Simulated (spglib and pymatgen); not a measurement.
## PrTl(MoO$_{4}$)$_{2}$ structure problem

This cell was written in a non-standard basis with a shifted origin.

```xyz
24
Lattice="6.4151 -6.4151 9.7643 6.4151 0.0000 0.0000 0.0000 6.4151 0.0000" Properties=species:S:1:pos:R:3 pbc="T T T"
Mo     2.8044     3.7562     2.9816
Mo     6.0119     0.5486     7.8638
Mo     6.0119     0.5486     2.9816
Mo     9.2194    -2.6589     7.8638
O      6.7478    -0.6882     4.0600
O      8.4835    -3.8958     8.9421
O      2.0684     4.9930     1.9033
O      4.0412    -1.9230     4.0600
O      5.2760     1.7854     4.0600
O      9.9554    -1.4221     8.9421
O     11.1902    -5.1305     8.9421
O      5.2760    -0.6882     6.7854
O      7.9826     3.0202     4.0600
O      4.7751    -0.1873     1.9033
O     10.4563    -3.3949     6.7854
O      7.9826    -1.9230     6.7854
O      7.2487    -0.1873     8.9421
O      7.2487     1.2846     1.9033
O      3.5403     2.5193     1.9033
O      6.7478     1.7854     6.7854
Pr     6.0119    -2.6589     5.4227
Pr     2.8044     0.5486     0.5406
Tl     9.2194     0.5486     5.4227
Tl     6.0119     3.7562     0.5406
```

Q: What is the symmetry of this crystal? Give space group, standard cell and sites.

A: Tetragonal, point group 4/mmm, Pearson symbol tP24; the primitive cell holds 24 atoms. Sites, in one of the equivalent choices of origin:

Space group P4/nnc, origin choice 1 (No. 126); a = b = 6.415 Å, c = 9.764 Å, α = β = γ = 90.00°

```
atom  site  symmetry       x       y       z
----  ----  --------  ------  ------  ------
Pr      2a       422  0.0000  0.0000  0.0000
Tl      2b       422  0.0000  0.0000  0.5000
Mo      4d      -4..  0.0000  0.5000  0.2500
O      16k         1  0.3072  0.1147  0.1396
```

The structure is the DFT-relaxed one (GGA, GGA+U or r2SCAN) of Materials Project entry mp-17729. Analysis: spglib and pymatgen, 0.01 Å.
